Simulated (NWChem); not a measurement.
System: fluoroethylene carbonate (C3H3FO3); SMILES O=C1OC[C@H](F)O1

```xyz
10

O     -0.5797    -2.1963     0.2466
C     -0.1639    -1.1108     0.0377
O      1.0869    -0.6820     0.2820
C      1.2518     0.6338    -0.2006
C     -0.1799     1.0968    -0.4428
F     -0.6285     1.8328     0.6060
O     -0.8879    -0.0924    -0.5144
H      1.7493     1.2537     0.5568
H      1.8474     0.6217    -1.1269
H     -0.3426     1.6763    -1.3632
```
Atoms are numbered in this order, from 1.

Computed with NWChem. Pople sets run with spherical d functions. All runs use the structure optimised with PBE0/def2-SVP.

**Question.** Taking PBE0/6-311++G** as the yardstick, which of these has the fewest basis functions while keeping “highest occupied level (eV)” within 0.1 eV of it: PBE0/6-311G**; PBE0/6-31G*; PBE0/3-21G; PBE0/6-31+G*; PBE0/STO-3G?

**Answer.** PBE0/6-31+G* (a larger set in the list lies outside the tolerance).
| level | basis functions | highest occupied level (eV) | relative time (rough) |
|---|---|---|---|
| PBE0/STO-3G | 38 | -5.39 | 1 |
| PBE0/3-21G | 69 | -8.68 | 1 |
| PBE0/6-31G* | 104 | -8.80 | 5 |
| PBE0/6-31+G* | 132 | -9.18 | 9 |
| PBE0/6-311G** | 144 | -8.98 | 9 |
| PBE0/6-311++G** | 175 | -9.21 | 10 |

The yardstick is one finite set, not the basis-set limit.
